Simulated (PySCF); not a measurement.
Gas-phase reaction: GaF + F2 = GaF3

Method: PySCF energies plus ideal-gas RRHO corrections (1 bar). † marks an energy on the PBE0/def2-TZVP geometry and frequencies; other levels use their own. CCSD(T) freezes the core. 6-31G* has spherical d functions here. All species are closed-shell singlets. Ga: all electrons, no relativistic terms. CCSD(T) isn't extrapolated to the basis-set limit.

HF/def2-TZVP† gives ΔH°(298 K) = -709 kJ.

**Question.** What do CCSD(T)/def2-SVP†, HF/6-31G*, PBE0/def2-TZVP give?

**Answer.** CCSD(T)/def2-SVP†: -663 kJ; HF/6-31G*: -688 kJ; PBE0/def2-TZVP: -643 kJ. For scale, ΔH°(298 K) is -709 kJ at this level, -641 kJ at ωB97M-V/def2-TZVP†, and runs from -717 to -476 kJ over the 20 levels computed.
